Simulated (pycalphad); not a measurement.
**Phase fractions of Cr-39.48Cu (wt.%)**

All values are pycalphad results on the COST 507 light-alloy database (1999) (1 atm), not direct measurements. The database dates from 1999; later assessments differ in places, in temperatures and in the compounds included. Phase fractions are per mole of atoms. Diffusion is slow at the low end, where real alloys seldom reach equilibrium.

```tsv
T (°C)	liquid	bcc	fcc
1677	1.000	-	-
1577	0.700	0.300	-
1477	0.428	0.572	-
1377	0.381	0.619	-
1277	0.366	0.634	-
1177	0.359	0.641	-
1077	0.354	0.646	-
977	-	0.651	0.349
877	-	0.651	0.349
777	-	0.652	0.348
677	-	0.652	0.348
577	-	0.652	0.348
477	-	0.652	0.348
377	-	0.652	0.348
277	-	0.652	0.348
```
